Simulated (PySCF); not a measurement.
Gas-phase reaction: 2 GaH3 + 3 O2 → 2 GaOH + 4 OH

Energies from PySCF, thermal terms from the rigid-rotor harmonic-oscillator model, ideal gas at 1 bar. † marks an energy on the PBE0/def2-TZVP geometry and frequencies. CCSD(T) freezes the core. Open shells (unrestricted): O2 (multiplicity 3), OH (multiplicity 2, electronic degeneracy 4); the rest are closed-shell singlets. Spin-orbit splitting is ignored; it lowers the true energy and changes the entropy of OH. Ga: all electrons, no relativistic terms. GaH3, GaOH: computed as isolated molecules; such fragments, hydroxides, amides, oligomers or adducts are transient or little studied in the gas. CCSD(T) isn't extrapolated to the basis-set limit; its ΔH°(298 K) is -316.2 kJ in def2-SVP and -404.4 kJ in def2-TZVPP. The harmonic model lacks anharmonicity and excited electronic states, which grow with temperature; levels with a mode under 35 cm⁻¹ are left out.

```tsv
level	ΔE electronic, kJ	ΔH°(298 K), kJ	ΔS°(298 K), J/K	ΔG°(1000 K), kJ
BLYP/def2-TZVP†	-351	-321	179	-507
CCSD(T)/def2-SVP†	-346	-316	179	-503
M06-2X/def2-TZVP†	-442	-412	179	-598
LDA/def2-TZVP†	-188	-158	179	-345
ωB97M-V/def2-TZVP†	-400	-370	179	-556
ωB97X-V/def2-TZVP†	-323	-293	179	-480
```
ΔH° is lowest at M06-2X/def2-TZVP† and highest at LDA/def2-TZVP†. No reference value is set beside these.
